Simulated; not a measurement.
composition Li15Si4, cell Li60Si16, brought to this temperature after a much hotter stage, at a temperature that wasn't checked against the liquidus, so perhaps supercooled [in the run: it was liquid; mean temperature 1009 K (target 1030 K); density 0.98 g/cm³; one k-point, which a denser mesh shifts by 0.0 GPa in pressure and 0.03 eV/Å in forces]. The atoms began on random sites, so units and networks may differ from a laboratory melt's. Bonds are counted up to Li-Li 4.02 Å, Li-Si 3.82 Å, Si-Si 3.26 Å.

Q: What distribution of Li-Si-Si angles does r2SCAN give?

A: mean 95°, standard deviation 34°.
```
angle (°) | p (1/°)
      1.5 |  0.0000
      4.5 |  0.0000
      7.5 |  0.0000
     10.5 |  0.0000
     13.5 |  0.0000
     16.5 |  0.0000
     19.5 |  0.0000
     22.5 |  0.0000
     25.5 |  0.0000
     28.5 |  0.0000
     31.5 |  0.0000
     34.5 |  0.0000
     37.5 |  0.0003
     40.5 | # 0.0010
     43.5 | #### 0.0028
     46.5 | ####### 0.0045
     49.5 | ############ 0.0077
     52.5 | ################# 0.0114
     55.5 | ######################## 0.0157
     58.5 | ############################## 0.0196
     61.5 | ############################# 0.0189
     64.5 | ########################## 0.0171
     67.5 | ###################### 0.0141
     70.5 | ################# 0.0114
     73.5 | ############# 0.0086
     76.5 | ############ 0.0079
     79.5 | ########### 0.0070
     82.5 | ######## 0.0054
     85.5 | ######## 0.0055
     88.5 | ######## 0.0050
     91.5 | ######## 0.0051
     94.5 | ######## 0.0055
     97.5 | ########## 0.0065
    100.5 | ########### 0.0071
    103.5 | ############ 0.0082
    106.5 | ############# 0.0086
    109.5 | ############### 0.0098
    112.5 | ############### 0.0095
    115.5 | ############## 0.0092
    118.5 | ############# 0.0087
    121.5 | ############## 0.0090
    124.5 | ############### 0.0095
    127.5 | ############# 0.0084
    130.5 | ########### 0.0075
    133.5 | ########## 0.0064
    136.5 | ######### 0.0059
    139.5 | ######### 0.0056
    142.5 | ######## 0.0054
    145.5 | ####### 0.0048
    148.5 | ####### 0.0047
    151.5 | ####### 0.0045
    154.5 | ##### 0.0036
    157.5 | ##### 0.0034
    160.5 | #### 0.0028
    163.5 | #### 0.0027
    166.5 | #### 0.0025
    169.5 | #### 0.0023
    172.5 | ## 0.0014
    175.5 | # 0.0008
    178.5 |  0.0002
```
